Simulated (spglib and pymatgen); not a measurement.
Simulated powder pattern, Cu Kα1, λ = 1.54056 Å (kinematic, ideal powder, no thermal factors, no anomalous dispersion; the 14 strongest lines at most, above 1 %, up to 2θ = 90°):

| 2θ (°) | I/Imax (%) |
|---|---|
| 23.71 | 26 |
| 23.82 | 31 |
| 26.58 | 100 |
| 33.86 | 17 |
| 41.69 | 32 |
| 43.62 | 38 |
| 48.58 | 26 |
| 50.13 | 17 |
| 61.92 | 13 |
| 66.04 | 11 |
| 67.18 | 14 |
| 67.46 | 7.3 |
| 77.44 | 13 |
| 81.07 | 5.7 |

Q: Pick the candidate that matches the pattern.
(A) Li3As, P-3c1 (No. 165), a = b = 7.4990 Å, c = 7.4651 Å, α = β = 90.00°, γ = 120.00°
(B) As2Se3, P2₁/c (No. 14), a = 4.4907 Å, b = 10.3767 Å, c = 12.8293 Å, α = γ = 90.00°, β = 110.03°
(C) Li7Ge2, Cmmm (No. 65), a = 9.1136 Å, b = 13.0723 Å, c = 4.4576 Å, α = β = γ = 90.00°
(D) LiP5, Pna2₁ (No. 33), a = 10.4935 Å, b = 6.6687 Å, c = 6.5738 Å, α = β = γ = 90.00°

A: A, Li3As, P-3c1 (No. 165), a = b = 7.4990 Å, c = 7.4651 Å, α = β = 90.00°, γ = 120.00°

Other candidates: LiP5, DFT-relaxed, Materials Project mp-2412; As2Se3, DFT-relaxed, Materials Project mp-909; Li7Ge2, DFT-relaxed, Materials Project mp-29630.

Structure: Materials Project mp-1191653, relaxed with DFT. Worked out with spglib and pymatgen to 0.01 Å.
